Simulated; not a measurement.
Relaxation path of Al(Me)3(OH2) (intended: bonds 3 Al–C, 1 Al–O, 9 C–H, 2 H–O) (torsions set: C2-Al1-C6-H7 = 60 deg, C2-Al1-C10-H11 = -60 deg). Method: PBE0/def2-TZVP, restricted.

```xyz
16

Al     0.1088    -0.1221    -0.0976
C      1.1020     1.3895    -0.9767
H      1.8273     1.0070    -1.6995
H      1.6862     1.9991    -0.2779
H      0.4683     2.0861    -1.5364
C      1.0916    -1.1132     1.3502
H      1.3937    -0.4894     2.1987
H      2.0161    -1.5541     0.9686
H      0.5178    -1.9440     1.7711
C     -1.3428    -1.0532    -1.1306
H     -2.1610    -0.3916    -1.4379
H     -1.8050    -1.8923    -0.6010
H     -0.9501    -1.4783    -2.0576
O     -1.1110     0.9343     1.0220
H     -2.0600     1.0060     0.8947
H     -0.7818     1.6162     1.6099
```
Charge 0, spin multiplicity 1.

Energy above the end point at the optimiser's evaluations (trial steps that it rejected included):

(evaluation, kcal/mol): (1, 2.54); (2, 1.35); (3, 0.86); (4, 0.55); (5, 0.43); (6, 0.15); (7, 0.10); (8, 0.43); (9, 0.10); (10, 0.03); (11, 0.13); (12, 0.04); (13, 0.02); (14, 0.02); (15, 0.01); (16, 0.00); (17, 0.00); (18, 0.00); (19, 0.00); (20, 0.00); (21, 0.00)

Distances along the way (Å):

```tsv
evaluation	Al1–O14	Al1–C6	Al1–C2
1	1.96	2.01	2.01
5	2.06	1.97	1.98
9	2.06	1.97	1.98
13	2.06	1.97	1.98
17	2.06	1.97	1.98
21	2.06	1.97	1.98
```

Outcome: the intended bonds are there; minimum (Cs).
